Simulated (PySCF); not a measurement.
Gas-phase reaction: Si2O2 + NO2 = Si2N + 2 O2

Energies from PySCF, thermal terms from the rigid-rotor harmonic-oscillator model, ideal gas at 1 bar. † marks an energy on the PBE0/def2-TZVP geometry and frequencies; other levels use their own. Open shells (unrestricted): NO2 (multiplicity 2), Si2N (multiplicity 2, electronic degeneracy 4), O2 (multiplicity 3); the rest are closed-shell singlets. Spin-orbit splitting is ignored; it lowers the true energy and changes the entropy of Si2N. B3LYP is the form with VWN-RPA correlation. Si2O2: computed as isolated molecules; such fragments, hydroxides, amides, oligomers or adducts are transient or little studied in the gas. The harmonic model lacks anharmonicity and excited electronic states, which grow with temperature; levels with a mode under 35 cm⁻¹ are left out.

ΔH° and ΔS° at 298 K: B3LYP/def2-TZVP† 710 kJ, 159 J/K; BLYP/def2-TZVP† 696 kJ, 159 J/K; M06-2X/def2-TZVP† 751 kJ, 159 J/K; PBE/def2-SVP 686 kJ, 154 J/K; PBE0/def2-QZVP† 728 kJ, 159 J/K.

With the heat capacities included, give log10 K (1 bar) at 1000, 1200, 1800, 2000, 2500 K from B3LYP/def2-TZVP†, BLYP/def2-TZVP†, M06-2X/def2-TZVP†, PBE/def2-SVP, PBE0/def2-QZVP†.


```
T (K)  B3LYP/def2-TZVP†  BLYP/def2-TZVP†  M06-2X/def2-TZVP†  PBE/def2-SVP  PBE0/def2-QZVP†
-----  ----------------  ---------------  -----------------  ------------  ---------------
1000              -28.6            -27.9              -30.8         -27.7            -29.6
1200              -22.4            -21.8              -24.2         -21.7            -23.2
1800              -12.1            -11.7              -13.3         -11.7            -12.7
2000              -10.1             -9.7              -11.2          -9.8            -10.5
2500               -6.4             -6.1               -7.2          -6.2             -6.8
```
